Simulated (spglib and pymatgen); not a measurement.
# Nb₃Al₂Mo₃ structure problem

Nb3Al2Mo3: trigonal, a = 7.2210 Å, b = 7.2210 Å, c = 8.7899 Å, α = 90.00°, β = 90.00°, γ = 120.00°.

### Question
Give the spacings of the planes (-2 1 2) and (201) and the angle between them.

### Answer
d(-2 1 2) = 2.790 Å, d(201) = 2.946 Å, angle between normals 114.7°; both lie in the zone [1 6 -2].

### Question
Compute d for (-1 3 2) and (2 -1 0) and their interplanar angle.

### Answer
d(-1 3 2) = 2.082 Å, d(2 -1 0) = 3.610 Å, angle between normals 106.8°; both lie in the zone [2 4 -5].

### Question
Give the spacings of the planes (102) and (233) and the angle between them.

### Answer
d(102) = 3.596 Å, d(233) = 1.288 Å, angle between normals 39.2°; both lie in the zone [-6 1 3].

Structure: Materials Project mp-1220636, relaxed with DFT. Analysis: spglib and pymatgen, 0.01 Å.
